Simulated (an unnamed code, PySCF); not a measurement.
Reaction (SMILES): C=CC=C → C=C1CC1
Geometries: B3LYP-D3(BJ)/def2-TZVP minima from the unnamed code, one conformer each, not searched for the lowest. Unstable Hartree-Fock reference: C=CC=C.

Quantity: isomerisation energy (electronic energy difference), in kJ/mol. Cores are frozen in the correlated levels unless marked. No spin-orbit coupling. No relativistic terms. Basis-set limits of correlation are two-point, X^-3; Hartree-Fock from the larger set. The bracket is a focal-point correction in the basis named.

RI-MP2/CBS(cc-pVTZ,cc-pVQZ)+[CCSD(T)-MP2]/cc-pVTZ (unnamed code) gives 82.8 kJ/mol.

Problem. Another calculation gave 45.2 kJ/mol. Which level was it?
(A) PBE-QIDH/def2-TZVPD (unnamed code)
(B) B2GP-PLYP/def2-TZVPD (unnamed code)
(C) LC-wPBE/def2-TZVPD (unnamed code)
(D) HF/def2-TZVPD (PySCF)

Solution. C, LC-wPBE/def2-TZVPD (unnamed code). The others give 64.1 (PBE-QIDH), 93.2 (HF), 81.5 (B2GP-PLYP) kJ/mol.
